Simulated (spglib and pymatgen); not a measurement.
Space group C2/c (No. 15); a = 5.4965 Å, b = 9.4885 Å, c = 10.8791 Å, α = γ = 90.00°, β = 99.85°

| atom | site | symmetry | x | y | z |
|---|---|---|---|---|---|
| Na | 4e | 2 | 0.0000 | 0.0869 | 0.7500 |
| Na | 8f | 1 | 0.2382 | 0.0816 | 0.5020 |
| Na | 4c | -1 | 0.2500 | 0.2500 | 0.0000 |
| Ru | 4e | 2 | 0.0000 | 0.5802 | 0.2500 |
| Ru | 4e | 2 | 0.0000 | 0.2462 | 0.2500 |
| O | 8f | 1 | 0.3533 | 0.2271 | 0.3530 |
| O | 8f | 1 | 0.0963 | 0.4129 | 0.1497 |
| O | 8f | 1 | 0.1459 | 0.0986 | 0.1457 |

Do the factor-group analysis of the Γ-point phonons.

Point group 2/m, 24 atoms in the primitive cell, 72 modes. Γ = 15Ag + 18Bg + 18Au + 21Bu. Acoustic: Au + 2Bu. IR active: 17Au + 19Bu. Raman active: 15Ag + 18Bg. Silent: none. (Labels as in phonopy's character tables, standard setting.)

Structure: Materials Project mp-556058, relaxed with DFT. By spglib and pymatgen, symprec 0.01 Å.
